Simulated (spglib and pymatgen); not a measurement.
## ZrNbAl$_{6}$: a form to analyse

This cell was written in a non-standard basis with a shifted origin.

```xyz
8
Lattice="-8.5430 4.3155 0.9625 -6.4706 3.7960 6.0211 -7.7572 6.5563 -2.1098" Properties=species:S:1:pos:R:3 pbc="T T T"
Al   -17.6608    11.4354     4.0570
Al   -13.7145     8.0853     5.0767
Al    -8.0556     4.4543     3.8758
Al   -10.1540     7.3796     0.5652
Al    -6.2076     4.0295     1.5849
Al   -11.9342     7.7324     2.8209
Nb   -12.9704     7.9922     0.2916
Zr    -9.0918     4.7141     1.3465
```

### Question
Find the space group, the conventional cell and the occupied Wyckoff positions.

### Answer
Tetragonal, point group 4/mmm, Pearson symbol tP8; the primitive cell holds 8 atoms. Sites, in one of the equivalent choices of origin:

Space group P4/mmm (No. 123); a = b = 3.883 Å, c = 8.801 Å, α = β = γ = 90.00°

| atom | site | symmetry | x | y | z |
|---|---|---|---|---|---|
| Zr | 1d | 4/mmm | 0.5000 | 0.5000 | 0.5000 |
| Al | 1c | 4/mmm | 0.5000 | 0.5000 | 0.0000 |
| Al | 1b | 4/mmm | 0.0000 | 0.0000 | 0.5000 |
| Al | 4i | 2mm. | 0.0000 | 0.5000 | 0.2440 |
| Nb | 1a | 4/mmm | 0.0000 | 0.0000 | 0.0000 |

Coordinates from mp-1215216 of the Materials Project (computed, not measured). (spglib and pymatgen; tolerance 0.01 Å.)
